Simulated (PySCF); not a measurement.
C2H3BF2O, SMILES FB1OC[C@H]1F.

Geometry optimised at B3LYP-D3(BJ)/def2-SVP. The structure was generated by enumeration; whether it is a known compound was not checked.

Two levels are set side by side: TDDFT-PBE/def2-SVPD (PySCF) and TDDFT-ωB97X/def2-SVPD (PySCF). Vertical, same geometry. The lowest singlet is HOMO→LUMO 99 % with PBE and HOMO→LUMO 86 % with the other functional; states are paired by order. Differences are taken from unrounded values.

| quantity | TDDFT-ωB97X | TDDFT-PBE | TDDFT-PBE minus TDDFT-ωB97X |
|---|---|---|---|
| lowest singlet excitation (eV) | 7.14 | 6.16 | -0.98 |
| lowest triplet excitation (TDA) (eV) | 6.38 | 5.44 | -0.93 |

Functionals without exact exchange tend to place singlet excitations lower, as here. Differences between two approximate levels are no errors against the true value.

Rough cost on one machine, each run with all the roots and properties that it gave: TDDFT-ωB97X against TDDFT-PBE about 7 times.
